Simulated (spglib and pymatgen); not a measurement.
This cell was written in a non-standard basis with a shifted origin.

```
Eu2(ZnNi)5
1.0
   -2.65849    -2.52766     1.43012
    7.50195    -4.97632     5.15021
    2.25990    -3.51413     8.82953
Eu Ni Zn
2 5 5
Direct
  0.55219   0.45064   0.66594
  0.55219   0.95064   0.66594
  0.88591   0.45064   0.33222
  0.21847   0.45064   0.99966
  0.21000   0.95064   0.00813
  0.55219   0.95064   0.16594
  0.89438   0.95064   0.32375
  0.54772   0.70329   0.17041
  0.04242   0.19799   0.67571
  0.55219   0.45064   0.16594
  0.06196   0.70329   0.65617
  0.55666   0.19799   0.16147
```

### Question
Reduce this cell to its standard setting and name the space group.

### Answer
Orthorhombic, point group mmm, Pearson symbol oP12; the primitive cell holds 12 atoms. Sites, in one of the equivalent choices of origin:

Space group Pmmm (No. 47); a = 3.9372 Å, b = 5.2586 Å, c = 8.9395 Å, α = 90.00°, β = 90.00°, γ = 90.00°

| atom | site | symmetry | x | y | z |
|---|---|---|---|---|---|
| Eu | 1e | mmm | 0.0000 | 0.5000 | 0.0000 |
| Eu | 1c | mmm | 0.0000 | 0.0000 | 0.5000 |
| Zn | 1b | mmm | 0.5000 | 0.0000 | 0.0000 |
| Zn | 4v | m.. | 0.5000 | 0.2527 | 0.2571 |
| Ni | 2r | mm2 | 0.0000 | 0.5000 | 0.3422 |
| Ni | 2q | mm2 | 0.0000 | 0.0000 | 0.1663 |
| Ni | 1h | mmm | 0.5000 | 0.5000 | 0.5000 |

Coordinates from mp-1225527 of the Materials Project (computed, not measured). (spglib and pymatgen; tolerance 0.01 Å.)
